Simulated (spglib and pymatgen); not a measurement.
La$_{2}$Bi in I4/mmm

Space group I4/mmm (No. 139); a = b = 4.700 Å, c = 18.748 Å, α = β = γ = 90.00°

```csv
atom,site,symmetry,x,y,z
La,4c,mmm.,0.0000,0.5000,0.0000
La,4e,4mm,0.0000,0.0000,0.3192
Bi,4e,4mm,0.0000,0.0000,0.1369
```

Problem. List all atoms of the conventional cell.

Solution. 12 atoms, in fractional coordinates:

```tsv
atom	x	y	z
La	0.0000	0.5000	0.0000
La	0.0000	0.5000	0.5000
La	0.5000	0.0000	0.0000
La	0.5000	0.0000	0.5000
La	0.0000	0.0000	0.3192
La	0.0000	0.0000	0.6808
La	0.5000	0.5000	0.1808
La	0.5000	0.5000	0.8192
Bi	0.0000	0.0000	0.1369
Bi	0.0000	0.0000	0.8631
Bi	0.5000	0.5000	0.3631
Bi	0.5000	0.5000	0.6369
```

Structure: Materials Project mp-1077063, relaxed with DFT. Analysis: spglib and pymatgen, 0.01 Å.
